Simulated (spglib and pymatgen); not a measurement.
# K3SnSe3: one structure

The cell below is in an arbitrary setting: basis, origin, orientation and order of atoms are not standard.

```
CELL_PARAMETERS angstrom
    -11.64052    -5.45267    -0.20262
     -1.47693     2.81499     9.09572
    -13.95439    -0.25619    -7.11258
ATOMIC_POSITIONS crystal
  K  0.60545 0.84188 0.81887
  K  0.33993 0.61537 0.81750
  K  0.60503 0.17608 0.67554
  K  0.02995 0.17608 0.17554
  K  0.63199 0.39246 0.29233
  K  0.34491 0.05826 0.43566
  K  0.01113 0.61537 0.31750
  K  0.36373 0.61897 0.29370
  K  0.74287 0.84188 0.31887
  K  0.76983 0.05826 0.93566
  K  0.03493 0.61897 0.79370
  K  0.76941 0.39246 0.79233
  Se 0.90859 0.96316 0.05557
  Se 0.85873 0.37555 0.94320
  Se 0.31680 0.78909 0.54745
  Se 0.46627 0.27118 0.55563
  Se 0.80050 0.44525 0.56375
  Se 0.51613 0.85879 0.66800
  Se 0.40853 0.27118 0.05563
  Se 0.96633 0.96316 0.55557
  Se 0.13393 0.85879 0.16800
  Se 0.57436 0.78909 0.04745
  Se 0.24093 0.37555 0.44320
  Se 0.05806 0.44525 0.06375
  Sn 0.20977 0.95818 0.27517
  Sn 0.16509 0.27616 0.33603
  Sn 0.14891 0.27616 0.83603
  Sn 0.22595 0.95818 0.77517
```

### Question
What is the symmetry of this crystal? Give space group, standard cell and sites.

### Answer
Monoclinic, point group 2/m, Pearson symbol mP28; the primitive cell holds 28 atoms. Sites, in one of the equivalent choices of origin:

Space group P2₁/c (No. 14); a = 9.129 Å, b = 12.856 Å, c = 8.950 Å, α = γ = 90.00°, β = 115.60°

```tsv
atom	site	symmetry	x	y	z
K	4e	1	0.2247	0.4313	0.2114
K	4e	1	0.0018	0.8356	0.0137
K	4e	1	0.5589	0.2125	0.1890
Sn	4e	1	0.3410	0.0081	0.3714
Se	4e	1	0.2416	0.1911	0.3792
Se	4e	1	0.3460	0.9711	0.0960
Se	4e	1	0.8281	0.3712	0.0699
```

Structure: Materials Project mp-541875, relaxed with DFT. By spglib and pymatgen, symprec 0.01 Å.
